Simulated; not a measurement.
Bond stretch in SMILES O[SiH3] (H4OSi). The O2–H6 bond (O2 also carries Si; H6 carries nothing else) is stretched with both fragments frozen at the PBE0/def2-TZVP optimised geometry.

Methods: RKS-PBE = unnamed code with restricted PBE/cc-pVTZ; UKS-PBE = unnamed code with unrestricted PBE/cc-pVTZ; RKS-PBE0 = restricted PBE0/cc-pVTZ run with an electronic-structure code; MRCISD+Q = unnamed code with FIC MRCISD+Q on CASSCF(2,2)/cc-pVTZ, frozen core.

Energies relative to the lowest point of each curve near equilibrium, in kcal/mol; the last columns give the difference from MRCISD+Q:

```tsv
R / Å	RKS-PBE	UKS-PBE	RKS-PBE0	MRCISD+Q	RKS-PBE − MRCISD+Q	UKS-PBE − MRCISD+Q	RKS-PBE0 − MRCISD+Q
0.77	36.7	36.7	34.5	34.5	2.2	2.2	0.0
0.81	20.9	20.9	19.1	19.1	1.8	1.8	0.0
0.86	8.5	8.5	7.3	7.3	1.2	1.2	0.0
0.91	2.1	2.1	1.5	1.5	0.6	0.6	0.0
0.92	1.4	1.4	0.9	0.9	0.5	0.5	0.0
0.96	0.0	0.0	0.0	0.0	0.0	0.0	0.0
0.98	0.1	0.1	0.3	0.3	-0.3	-0.3	0.0
1.01	1.0	1.0	1.6	1.6	-0.6	-0.6	0.0
1.06	4.1	4.1	5.4	5.4	-1.3	-1.3	0.0
1.10	7.7	7.7	9.5	9.5	-1.8	-1.8	0.0
1.18	16.7	16.7	19.6	19.5	-2.8	-2.8	0.0
1.30	32.5	32.5	37.0	36.7	-4.2	-4.2	0.3
1.42	48.6	48.6	54.8	53.9	-5.3	-5.3	0.8
1.59	69.8	69.8	78.2	75.6	-5.9	-5.9	2.6
1.73	84.8	84.8	95.2	90.0	-5.2	-5.2	5.2
1.91	100.9	99.1	113.6	103.5	-2.6	-4.4	10.1
2.13	115.9	108.4	131.4	113.4	2.6	-4.9	18.1
2.33	126.2	112.9	143.9	118.1	8.1	-5.2	25.8
2.62	136.7	116.2	157.1	121.3	15.4	-5.0	35.9
2.85	142.4	117.6	164.6	122.3	20.1	-4.7	42.3
3.35	149.9	118.9	175.1	123.1	26.8	-4.2	52.0
```

RKS-PBE is furthest from MRCISD+Q at 3.35 (26.8 kcal/mol, above); its mean absolute difference over the points is 5.2 kcal/mol.

UKS-PBE is furthest from MRCISD+Q at 1.59 (-5.9 kcal/mol, below); its mean absolute difference over the points is 3.0 kcal/mol.

RKS-PBE0 is furthest from MRCISD+Q at 3.35 (52.0 kcal/mol, above); its mean absolute difference over the points is 9.2 kcal/mol.

The restricted form behind RKS-PBE, RKS-PBE0 keeps the bonding electrons paired and can't separate into open-shell fragments. The unrestricted determinant behind UKS-PBE is spin-contaminated at 1.91 to 3.35 Å (<S²> up to 1.0, against 0.00 for a pure singlet).
